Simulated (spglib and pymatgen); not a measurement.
Space group P6₃mc (No. 186); a = b = 4.662 Å, c = 7.456 Å, α = β = 90.00°, γ = 120.00°

```tsv
atom	site	symmetry	x	y	z
Yb	2a	3m.	0.0000	0.0000	0.2482
Zn	2b	3m.	0.6667	0.3333	0.4339
Sn	2b	3m.	0.6667	0.3333	0.0282
```

Problem. List the strongest reflections for Cu Kα radiation (λ = 1.54184 Å).

Solution. Simulated powder pattern, Cu Kα, λ = 1.54184 Å (kinematic, ideal powder, no thermal factors, no anomalous dispersion; the 30 strongest lines at most, above 1 %, up to 2θ = 90°):

```tsv
2θ (°)	I/Imax (%)	hkl
22.02	12	(1 0 -1 0)
25.08	12	(1 0 -1 1)
32.70	100	(1 0 -1 2)
38.63	66	(1 1 -2 0)
42.72	13	(1 0 -1 3)
44.90	2.1	(2 0 -2 0)
46.61	2.2	(2 0 -2 1)
48.86	5.6	(0004)
51.48	28	(2 0 -2 2)
54.20	6.8	(1 0 -1 4)
58.94	4.7	(2 0 -2 3)
60.69	1.9	(2 1 -3 0)
62.08	1.8	(2 1 -3 1)
63.95	15	(1 1 -2 4)
66.17	26	(2 1 -3 2)
66.89	5.0	(1 0 -1 5)
68.52	3.4	(2 0 -2 4)
69.90	11	(3 0 -3 0)
72.72	4.9	(2 1 -3 3)
79.99	2.9	(2 0 -2 5)
80.95	3.7	(1 0 -1 6)
81.52	4.3	(2 1 -3 4)
82.82	7.1	(2 2 -4 0)
89.34	3.3	(1 1 -2 6)
89.91	6.2	(3 0 -3 4)
```

Structure: Materials Project mp-11831, relaxed with DFT. Analysis: spglib and pymatgen, 0.01 Å.
